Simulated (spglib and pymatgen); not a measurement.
A powder of Pr6Fe13Pb is tetragonal.

Simulated powder pattern, Cu Kα, λ = 1.54184 Å (kinematic, ideal powder, no thermal factors, no anomalous dispersion; the 18 strongest lines at most, above 1 %, up to 2θ = 90°):

| 2θ (°) | I/Imax (%) |
|---|---|
| 27.06 | 73 |
| 27.26 | 39 |
| 30.99 | 66 |
| 31.27 | 36 |
| 31.50 | 54 |
| 33.82 | 44 |
| 35.07 | 100 |
| 35.89 | 29 |
| 37.40 | 66 |
| 38.74 | 21 |
| 41.96 | 33 |
| 42.19 | 50 |
| 46.43 | 37 |
| 50.44 | 27 |
| 53.24 | 27 |
| 54.79 | 26 |
| 57.30 | 33 |
| 65.71 | 32 |

Q: What lattice and cell parameters give these lines?

A: Centring I, a = 8.0913 Å, b = 8.0913 Å, c = 23.9215 Å, α = 90.00°, β = 90.00°, γ = 90.00°. Lines: 27.06° (213), 27.26° (116), 30.99° (215), 31.27° (220), 31.50° (206), 33.82° (118), 35.07° (310), 35.89° (312), 37.40° (208), 38.74° (226), 41.96° (316), 42.19° (219), 46.43° (411), 50.44° (420), 53.24° (336), 54.79° (408), 57.30° (338), 65.71° (3 1 14). The structure behind the pattern has space group I4/mcm (No. 140); the lines alone need not fix it.

The structure is the DFT-relaxed one (GGA, GGA+U or r2SCAN) of Materials Project entry mp-582984. Worked out with spglib and pymatgen to 0.01 Å.
